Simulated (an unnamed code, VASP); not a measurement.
# HfTeO: VASP beside the unnamed code

Aim: how closely do two programs agree when they are given the same cell, functional and k mesh? The cell is invented: As first built, before any earlier steps moved the atoms (in the runner's words): it takes the HfTeSe structure with some of its atoms replaced by other elements, volume scaled by an estimate. It may not be a known or stable phase. The cell is taken from a series of VASP runs on this material, whose earlier steps may have relaxed, scaled or displaced it; both programs get it as it stands.

Program: the unnamed code. Level of theory: plane waves, with VASP 6.6.1 beside it; single point at r2SCAN. Results are calculated unless marked as measured.

## Step 1: Starting point

Symmetry: Cm, No. 8, monoclinic system. Conventional cell: a = 6.172 Å, b = 3.561 Å, c = 5.583 Å, α = 90.00°, β = 90.15°, γ = 90.00°. Nearest to Hf lie 3 O at 2.14 Å and 3 Te at 2.87 Å. Nearest to Te lie 3 Hf at 2.87 Å. Nearest to O lie 3 Hf at 2.14 Å. As first built, before any earlier steps moved the atoms (in the runner's words): sites of the HfTeSe structure (space group 156) filled with other elements, volume scaled by an estimate. Farther neighbours and most contacts between anions are not listed.

## Step 2: unnamed code: single point, r2SCAN

The unnamed code runs on its default PAW (the set named soft_2) files.

With cell and atoms fixed, the geometry can't cause a difference; cores, projectors, grids and the points listed under the comparison can.

File input.yaml:

```yaml
crystal:
  lattice:
    - [3.08622689, -1.78063855, 0.0]
    - [3.08622689, 1.78063855, 0.0]
    - [-0.01488059, 0.0, 5.5833386]
  atoms:
    - { symbol: Hf, position: [0.998192907, 0.998192907, 0.915584778] }
    - { symbol: Te, position: [0.332320491, 0.332320491, 0.273774703] }
    - { symbol: O, position: [0.664598193, 0.664598193, 0.810872519] }
hamiltonian:
  xc: r2scan
  pseudopotentials: { kind: paw }
kpoints:
  mp_grid: { grid: [11, 11, 6] }
scf:
  occupations: { method: tetrahedron }
output:
  forces: true
  stress: true
```

On the command line:

```console
$ dft run input.yaml --threads 2 --pin off --max-ram 4608MiB --backend cpu --events-out ev --progress --plain --runs-dir out
```

Numbers of over 12 decimals in the logs are rounded to 6 here.

The program printed:

```text
Warning: output.forces, output.stress, relax.cell or npt_langevin: where a Kohn–Sham band that disperses or a degenerate level is filled in part under the method tetrahedron, the forces or the stress that this run publishes need not agree with its energy (scf.occupations.method in the input reference, under Limitations); prefer a smearing scheme for the forces or the stress
Engine: dft, aarch64-unknown-linux-gnu
Pseudopotentials: kind: paw
Pseudopotential: Hf, paw, valence charge 26, recommended cutoff 500 eV (meta_gga), Hf.paw
Pseudopotential: Te, paw, valence charge 16, recommended cutoff 500 eV (meta_gga), Te.paw
Pseudopotential: O, paw, valence charge 6, recommended cutoff 500 eV (meta_gga), O.paw
Functional definition: r2SCAN
  parameter k0 = 0.174
  parameter k1 = 0.065
  parameter a1 = 4.9479
  exchange = r2scan_x(k0 = k0, k1 = k1, a1 = a1)
  correlation = r2scan_c
Crystal: 3 atoms, lattice volume = 61.366 Å³
Basis set: ecut = 500 eV, 1557 PW (Γ), exchange–correlation on 108×108×180 points (64 copies of the dense FFT grid, shifted against one another)
Bands: 29, of which v1, the nominal top of the filled ones, is band 24 counted from 1 (23 counted from 0)
Symmetry: 2 space group operations
Space group: Cm (ITA 8), of the structure as read, at distance tolerance 3.9e-5 Å
k-points: 204 of 726 (time reversal used)
Non-local potential: Hf, projectors of the file, l = 0: 3, l = 1: 2, l = 2: 2, l = 3: 3
Non-local potential: Te, projectors of the file, l = 0: 2, l = 1: 2, l = 2: 2, l = 3: 2
Non-local potential: O, projectors of the file, l = 0: 2, l = 1: 2, l = 2: 1
PAW form: soft (Blöchl's): semilocal exchange-correlation on the pseudo side does not see the compensation charge
PAW frozen core: Hf, regenerated for the run's functional (the file was generated under x = pbe(κ = 0.804, μ = 0.219515), c = pbe(β = 0.066725))
PAW frozen core: Te, regenerated for the run's functional (the file was generated under x = pbe(κ = 0.804, μ = 0.219515), c = pbe(β = 0.066725))
PAW frozen core: O, regenerated for the run's functional (the file was generated under x = pbe(κ = 0.804, μ = 0.219515), c = pbe(β = 0.066725))
PAW one-centre angular grid: Hf, 974 points (default); XC on 160 Gauss nodes
PAW one-centre angular grid: Te, 590 points (default); XC on 160 Gauss nodes
PAW one-centre angular grid: O, 302 points (default); XC on 160 Gauss nodes
Initial density: superposition of atomic densities (neutral atoms: chi_scale 0, normalization atom), corrected by the library's trained network
Initial wavefunctions: pseudopotential atomic-orbital guess
Functional: x = r2scan, c = r2scan; τ floored in thin density (d = 2e-4 eV/Å³)
SCF iter   1: F=—  HF=-23299.831851 eV  |F-HF|=—  |Δ(HF+E_count)|=         —  Δρ=9.60e-3  dr2=1.07e-1  dr2_τ=1.01e-1  ethr=1.77e-3  ⟨swp⟩=6.2  Hψ=24116  notcnv=0
preconditioner: auto → Kerker (q_TF=auto, 2.619 Å⁻¹)  [metal: no gap  n_scr=22 (ndim 8)  ℏωp=26.0 eV  f_vac=0.053]
SCF iter   2: F=—  HF=-23299.874120 eV  |F-HF|=—  |Δ(HF+E_count)|=   4.23e-2  Δρ=6.37e-3  dr2=6.19e-2  dr2_τ=1.32e-3  ethr=2.22e-4  ⟨swp⟩=2.0  Hψ=11249  notcnv=0  defer=185
SCF iter   3: F=—  HF=-23299.872030 eV  |F-HF|=—  |Δ(HF+E_count)|=   2.09e-3  Δρ=3.66e-3  dr2=1.97e-2  dr2_τ=7.66e-4  ethr=1.29e-4  ⟨swp⟩=3.0  Hψ=9267  notcnv=0  defer=185
SCF iter   4: F=—  HF=-23299.870729 eV  |F-HF|=—  |Δ(HF+E_count)|=   1.30e-3  Δρ=1.33e-3  dr2=2.42e-3  dr2_τ=1.35e-4  ethr=4.10e-5  ⟨swp⟩=2.4  Hψ=9522  notcnv=0  defer=185
SCF iter   5: F=—  HF=-23299.870852 eV  |F-HF|=—  |Δ(HF+E_count)|=   1.22e-4  Δρ=6.88e-4  dr2=7.55e-4  dr2_τ=1.71e-5  ethr=5.05e-6  ⟨swp⟩=2.1  Hψ=7132  notcnv=0  defer=185
SCF iter   6: F=—  HF=-23299.870955 eV  |F-HF|=—  |Δ(HF+E_count)|=   1.03e-4  Δρ=2.23e-4  dr2=5.79e-5  dr2_τ=2.52e-6  ethr=1.57e-6  ⟨swp⟩=3.4  Hψ=9537  notcnv=0  defer=185
SCF iter   7: F=—  HF=-23299.870982 eV  |F-HF|=—  |Δ(HF+E_count)|=   2.73e-5  Δρ=1.33e-4  dr2=1.44e-5  dr2_τ=8.46e-7  ethr=1.21e-7  ⟨swp⟩=2.3  Hψ=11659  notcnv=0  defer=185
SCF iter   8: F=—  HF=-23299.870999 eV  |F-HF|=—  |Δ(HF+E_count)|=   1.69e-5  Δρ=3.28e-5  dr2=1.17e-6  dr2_τ=1.23e-7  ethr=2.99e-8  ⟨swp⟩=2.4  Hψ=9822  notcnv=0  defer=185
SCF iter   9: F=—  HF=-23299.870997 eV  |F-HF|=—  |Δ(HF+E_count)|=   1.44e-6  Δρ=1.55e-5  dr2=2.42e-7  dr2_τ=4.87e-9  ethr=2.44e-9  ⟨swp⟩=2.2  Hψ=11498  notcnv=0  defer=185
SCF iter  10: F=-23299.870999 eV  HF=-23299.870999 eV  |F-HF|=7.03e-9  |Δ(HF+E_count)|=   1.96e-6  Δρ=5.48e-6  dr2=3.12e-8  dr2_τ=2.83e-9  ethr=2.08e-10  ⟨swp⟩=7.5  Hψ=24283  notcnv=0
SCF 1 converged in 10 iterations: F = -23299.870999 eV  dr2 = 3.12e-8
  greatest PAW one-centre occupation: 0.998 electrons in one spin orbital (limit 2), on the Hf atom at site 0 (counted from 0), in its partial waves of l = 3
SCF converged after 10 iterations
Stability not checked: this state was not tested for a lower state beside it, because cold or Methfessel-Paxton smearing, or corrected tetrahedra, fill the levels in a way that the test cannot read (fill_not_monotonic; see scf.lower_state_search)
Free energy (F): -23299.870999 eV
Harris-Foulkes:  -23299.870999 eV  (|F-HF|=7.03e-9)
Internal energy: -23299.870935 eV  (E = F + TS)
E sigma→0 (E₀):  -23299.870999 eV
Entropy (-TS):   -0.000064 eV (-0.021 meV/atom)
Fermi energy:    14.159057 eV
--- Per-component energies (eV) ---
  E_band       = -362.787188
  E_kinetic    = 778.849108
  E_local      = -8280.397049  (includes V_loc(G=0)·N_el)
  E_nonlocal   = -1511.073278
  E_hartree    = 4068.260236
  E_xc         = -472.294635
  E_vxc        = -510.905393  (∫ρ·V_xc dr)
  E_paw        = -11797.183825  (= ΣΔE_a)
  E_vpaw       = 996.292892  (= ΣTr[D̂ρ^β])
  E_aug_tail   = 0.001020  (compensation charges beyond the density's cutoff)
  E_vtau       = 27.931126  (kinetic-family band-sum trace: ∫τ·v_τ [+ j·A + Jᵃ·Aᵃ] dr)
  E_ewald      = -6086.606948
  E_core_change = 0.574436  (= ΣΔE_core)
  E_smearing   = -0.000064  (= −TS)
  E_closure    = -0.000000  (closes the sum)
  Σ components = -23299.870999   (vs F -23299.870999, Δ=0.00e0)
--- Forces (eV/Å), atoms counted from 1 ---
  atom   1  Hf    -0.00163086     0.00000000     0.27294374
  atom   2  Te    -0.00195067    -0.00000000    -0.06787476
  atom   3  O      0.00358181    -0.00000000    -0.20519976
  max |Σ_I F_I| component: 1.31e-4 eV/Å
--- Stress (GPa, compression-positive) ---
        1.703169       0.000000      -0.002213
        0.000000       1.762389      -0.000000
       -0.002214      -0.000000       0.072332
  P = ⅓ Tr σ = 1.1793 GPa (11.793 kbar)
--- Band table (eV; the first three rows and the last of 204) ---
  k-point 0: bands = [... 20 lower, 7.0008, 11.1571, 14.3690, 14.3766, 14.5697, 15.2858, 15.2866, 15.9421, ... 1 higher]
  k-point 1: bands = [... 20 lower, 7.1641, 10.6230, 14.3101, 14.3165, 14.8742, 15.3150, 15.3169, 16.3567, ... 1 higher]
  k-point 2: bands = [... 20 lower, 7.6170, 9.6419, 14.2056, 14.2108, 15.1319, 15.3577, 15.3639, 17.5243, ... 1 higher]
  k-point 203: bands = [... 20 lower, 7.6764, 9.3712, 10.7683, 11.8677, 14.5961, 15.1111, 16.8764, 17.6356, ... 1 higher]
```

Run time: 38 s. Hardware: 2 threads of Arm Neoverse V2, shared host; peak memory 0.85 GiB; 75 s of CPU time.

Reading the cycles: dr2 is the Hartree energy of the density residual (eV), the measure of convergence; HF is the Harris–Foulkes estimate of the energy, which meets the free energy F at convergence.

The run ends at a pressure of 1.18 GPa, with forces up to 0.27 eV/Å.

## Step 3: VASP: single point, r2SCAN

The same cell, functional, mesh and smearing now go to VASP, with its own data sets and cutoff.

Lines of VASP's logs that name or quote its potential files are left out.

File INCAR:

```
SYSTEM = HfTeO
PREC = Accurate
ENCUT = 520
EDIFF = 1E-06
NELM = 100
ISMEAR = -5
SIGMA = 0.05
LREAL = .FALSE.
ALGO = Normal
METAGGA = R2SCAN
LASPH = .TRUE.
NBANDS = 24
LORBIT = 11
LWAVE = .FALSE.
LCHARG = .FALSE.
NEDOS = 2001
```

File POSCAR:

```
HfTeO
1.0
    3.0862268900     -1.7806385500      0.0000000000
    3.0862268900      1.7806385500      0.0000000000
   -0.0148805900      0.0000000000      5.5833386000
Hf Te O
1 1 1
Direct
    0.9981929070      0.9981929070      0.9155847780
    0.3323204910      0.3323204910      0.2737747030
    0.6645981930      0.6645981930      0.8108725190
```

File KPOINTS:

```
Automatic mesh
0
Gamma
11 11 6
0 0 0
```

The projector-augmented-wave data sets are Hf_pv, Te and O (PBE family, release 64).

On the command line:

```console
$ mpirun -np 1 vasp_std
```

The program printed:

```text
[banner, memory and clock lines left out]
running    1 mpi-ranks, on    1 nodes
 distrk:  each k-point on    1 cores,    1 groups
 distr:  one band on    1 cores,    1 groups

 POSCAR found type information on POSCAR HfTeO
 POSCAR found :  3 types and       3 ions
|                                                                             |
|               ----> ADVICE to this user running VASP <----                  |
|                                                                             |
|     You enforced a specific xc type in the INCAR file but a different       |
|     [... a line on the potential file left out ...]
|     I HOPE YOU KNOW WHAT YOU ARE DOING!                                     |
|                                                                             |

 LDA part: xc-table for (None), standard interpolation
 POSCAR, INCAR and KPOINTS ok, starting setup
 FFT: planning ... GRIDC
 FFT: planning ... GRID_SOFT
 FFT: planning ... GRID
 WAVECAR not read
 entering main loop
       N       E                     dE             d eps       ncg     rms          rms(c)
DAV:   1     0.268850673237E+02    0.26885E+02   -0.10597E+04  9792   0.852E+02
DAV:   2    -0.860710569737E+02   -0.11296E+03   -0.10861E+03 12152   0.212E+02
DAV:   3    -0.913676523158E+02   -0.52966E+01   -0.52712E+01 12712   0.386E+01
DAV:   4    -0.914117577175E+02   -0.44105E-01   -0.44095E-01 11368   0.411E+00
DAV:   5    -0.914124715467E+02   -0.71383E-03   -0.71375E-03 12760   0.477E-01    0.481E+01
DAV:   6    -0.824924128261E+02    0.89201E+01   -0.56229E+00 11248   0.164E+01    0.326E+01
DAV:   7    -0.826674783543E+02   -0.17507E+00   -0.96556E-01 11856   0.566E+00    0.134E+01
DAV:   8    -0.826784718510E+02   -0.10993E-01   -0.12830E-01 11688   0.183E+00    0.185E+00
DAV:   9    -0.826716207664E+02    0.68511E-02   -0.19550E-02 11512   0.890E-01    0.915E-01
DAV:  10    -0.826715698205E+02    0.50946E-04   -0.26829E-03 11480   0.328E-01    0.230E-01
DAV:  11    -0.826717003895E+02   -0.13057E-03   -0.55681E-04 11832   0.105E-01    0.960E-02
DAV:  12    -0.826716516316E+02    0.48758E-04   -0.85725E-05 11600   0.363E-02    0.631E-02
DAV:  13    -0.826716558472E+02   -0.42157E-05   -0.23905E-05 10672   0.358E-02    0.646E-02
DAV:  14    -0.826716585987E+02   -0.27515E-05   -0.85586E-06 11112   0.182E-02    0.513E-03
DAV:  15    -0.826716561972E+02    0.24015E-05   -0.75131E-07  5920   0.481E-03    0.560E-03
DAV:  16    -0.826716560471E+02    0.15014E-06   -0.11554E-07  5440   0.229E-03
   1 F= -.82671656E+02 E0= -.82671656E+02  d E =0.000000E+00
|                                                                             |
|           W    W    AA    RRRRR   N    N  II  N    N   GGGG   !!!           |
|           W    W   A  A   R    R  NN   N  II  NN   N  G    G  !!!           |
|           W    W  A    A  R    R  N N  N  II  N N  N  G       !!!           |
|           W WW W  AAAAAA  RRRRR   N  N N  II  N  N N  G  GGG   !            |
|           WW  WW  A    A  R   R   N   NN  II  N   NN  G    G                |
|           W    W  A    A  R    R  N    N  II  N    N   GGGG   !!!           |
|                                                                             |
|     Tetrahedron method does not include variations of the Fermi             |
|     occupations, so forces and stress will be inaccurate. We suggest        |
|     using a different smearing scheme ISMEAR = 1 or 2 for metals in         |
|     relaxations.                                                            |
|                                                                             |
```

Parts of OUTCAR (step 3):

```text
ion  position               nearest neighbor table
   1  0.998  0.998  0.916-   3 2.14   3 2.14   3 2.14   2 2.87   2 2.87   2 2.87
   2  0.332  0.332  0.274-   1 2.87   1 2.87   1 2.87
   3  0.665  0.665  0.811-   1 2.14   1 2.14   1 2.14

  LATTYP: Found a base centered monoclinic cell.
 ALAT       =     6.1724537800
 B/A-ratio  =     0.5769629433
 C/A-ratio  =     0.9045605895
 COS(beta)  =    -0.0026651683

 Subroutine GETGRP returns: Found  2 space group operations
 (whereof  2 operations were pure point group operations)

The static configuration has the point symmetry C_1h.

 Found    204 irreducible k-points:

   k-points           NKPTS =    204   k-points in BZ     NKDIM =    204   number of bands    NBANDS=     24

   dimension x,y,z NGX =    28 NGY =   28 NGZ =   42
   dimension x,y,z NGXF=    56 NGYF=   56 NGZF=   84

   ENCUT  =  520.0 eV  38.22 Ry    6.18 a.u.   6.62  6.62 10.38*2*pi/ulx,y,z

   NELECT =      22.0000    total number of electrons

 k-points in reciprocal lattice and weights: Automatic mesh
   0.00000000  0.00000000  0.00000000       0.001
   0.09090909  0.00000000  0.00000000       0.006
   0.18181818 -0.00000000  0.00000000       0.006
   0.27272727  0.00000000  0.00000000       0.006
   0.36363636 -0.00000000  0.00000000       0.006
   0.45454545  0.00000000  0.00000000       0.006
   0.09090909  0.09090909  0.00000000       0.003
   0.18181818  0.09090909  0.00000000       0.006
   0.27272727  0.09090909  0.00000000       0.006
[...]
0.45454545  0.45454545  0.50000000       0.003
  -0.45454545  0.45454545  0.50000000       0.003

 average (electrostatic) potential at core
       1 -43.5454       2 -92.7633       3 -74.4373

 E-fermi :   6.7485

 k-point     1 :       0.0000    0.0000    0.0000
  band No.  band energies     occupation
    ...
      6      -0.7475      2.00000
      7      -0.7455      2.00000
      8      -0.3973      2.00000
      9       3.7502      2.00000
     10       6.9609      1.50851
     11       6.9678      0.42412
     12       7.1497      0.00000
     13       7.8751      0.00000
     14       7.8756      0.00000
     15       8.5359      0.00000
    ...

 k-point     2 :       0.0909    0.0000    0.0000
  band No.  band energies     occupation
    ...
      7      -0.6723      2.00000
      8      -0.2621      2.00000
      9       3.7786      2.00000
     10       6.0543      2.03075
     11       6.5565      1.99782
     12       7.2038      0.00000
     13       8.1186      0.00000
     14       8.2087      0.00000
     15       8.8735      0.00000
     16      11.5200      0.00000
    ...

 k-point     3 :       0.1818   -0.0000    0.0000
  band No.  band energies     occupation
    ...
      7      -0.4686      2.00000
      8      -0.0297      2.00000
      9       3.7246      2.00000
     10       4.5727      2.00000
     11       5.9386      2.00000
     12       7.3076      0.00000
     13       8.5977      0.00000
     14       8.6714      0.00000
     15       9.1184      0.00000
     16      10.8841      0.00000
    ...

  Total        0.1988935      0.1942486     -0.1735125      0.0000000      0.0000000     -0.0131657
  in kB        5.1928246      5.0715529     -4.5301619      0.0000000      0.0000000     -0.3437380
  external PRESSURE =       1.9114052 kB  Pullay stress =       0.0000000 kB

  energy-cutoff  :      520.00
  volume of cell :       61.37
      direct lattice vectors                 reciprocal lattice vectors
     3.086226890 -1.780638550  0.000000000     0.162010124 -0.280798144  0.000431786
     3.086226890  1.780638550  0.000000000     0.162010124  0.280798144  0.000431786
    -0.014880590  0.000000000  5.583338600     0.000000000  0.000000000  0.179104309

 POSITION                                       TOTAL-FORCE (eV/Angst)
 -----------------------------------------------------------------------------------
      6.14768      0.00000      5.11202         0.009430      0.000000      0.256761
      2.04716      0.00000      1.52858        -0.009343      0.000000     -0.133423
      4.09014      0.00000      4.52738        -0.000087      0.000000     -0.123337
 -----------------------------------------------------------------------------------
    total drift:                               -0.000090     -0.000000      0.000379

  FREE ENERGIE OF THE ION-ELECTRON SYSTEM (eV)
  ---------------------------------------------------
  free  energy   TOTEN  =       -82.6716560471 eV

  energy  without entropy=      -82.6716560471  energy(sigma->0) =      -82.67165605

 total charge
# of ion       s       p       d       tot
------------------------------------------
    1        0.295   6.453   1.482   8.231
    2        1.381   2.140   0.043   3.563
    3        1.567   3.494   0.000   5.061
--------------------------------------------------
tot          3.243  12.087   1.524  16.855

[... 3 further parts left out ...]
```

Harder data sets than Hf_pv exist (the GW ones), and pressures, volumes and forces can shift noticeably with them. With tetrahedra the forces and stress of a metal are not exact derivatives of the energy.

## Step 4: Side by side

Known differences besides the potentials themselves: VASP keeps PBE cores, the unnamed code makes them for the functional; the data sets hold 48 valence electrons in the unnamed code (default PAW (the set named soft_2) files) and 22 in VASP; the cutoff is 500 eV in the unnamed code and 520 eV in VASP. Total energies have different zeros and are not compared.

The two programs side by side:

```csv
quantity,unnamed code,VASP,difference
pressure (GPa),1.18,0.19,+0.99
```

Forces (eV/Å; atoms numbered as in POSCAR):

```csv
atom,"unnamed code x, y, z","VASP x, y, z"
Hf1,"-0.002, 0.000, 0.273","0.009, 0.000, 0.257"
Te2,"-0.002, 0.000, -0.068","-0.009, 0.000, -0.133"
O3,"0.004, 0.000, -0.205","0.000, 0.000, -0.123"
```

The forces differ by 36 meV/Å r.m.s., which is 34.0 % of the r.m.s. force of 0.10 eV/Å (both taken over all components).

## Step 5: Further runs

Further runs change the set-up of one program: the unnamed code's method, potentials or start, or VASP's data sets, cutoff or form of LDA. The table gives the unnamed code less VASP for each quantity, since a change that brings one quantity closer may part another.

```csv
run,r.m.s. force difference (meV/Å),pressure (GPa)
as above,36,0.99
cores kept as stored,35,0.98
The unnamed code's larger PAW set (cutoff 900 eV),36,0.99
```

Wall times of the further runs, in the table's order: the unnamed code 42 s and the unnamed code 83 s, on 2 threads of Arm Neoverse V2, shared host.

(Part 1 of 2 ends here.)

[Lines on the potential files, build, host, timing and source positions are cut from VASP's logs without a mark.]

[Logs are printed without paths, hosts, clocks, repeated set-up lines and the standing remarks that a program may print on its own settings, such as how far it seeks lower states.]

[Hosts, paths, dates, database ids (printed as entryN), source tags and the programs' standing remarks are cut or masked in the printed files.]
